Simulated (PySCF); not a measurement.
A structure optimised at PBE0-D3(BJ)/def2-TZVPD, used in a PySCF frequency run:

```
Na
H 1 1.8834
```

**Question.** Write its SMILES, formula and point group.

**Answer.** [NaH], HNa, C∞v

**Question.** What are its rotational constants (standard atomic weights)?

**Answer.** 147.54 GHz (linear rotor, B only)
